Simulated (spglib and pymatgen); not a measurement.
Space group P6₃/m (No. 176); a = b = 8.0868 Å, c = 4.3995 Å, α = β = 90.00°, γ = 120.00°

| atom | site | symmetry | x | y | z |
|---|---|---|---|---|---|
| Ce | 2c | -6.. | 0.3333 | 0.6667 | 0.2500 |
| Br | 6h | m.. | 0.3883 | 0.3004 | 0.2500 |

### Question
Treat the ions as point charges Ce +3, Br -1: what are the Madelung potentials and the lattice sum per formula unit?

### Answer
Ewald energy -42.63 eV per CeBr3 (-4113 kJ/mol). Potentials: Ce (2c) -19.91 V, Br (6h) 8.51 V (zero of potential: the cell average). This is the point-charge term alone, without repulsion, polarisation or covalency.

The structure is the DFT-relaxed one (GGA, GGA+U or r2SCAN) of Materials Project entry mp-569850. Analysis: spglib and pymatgen, 0.01 Å.
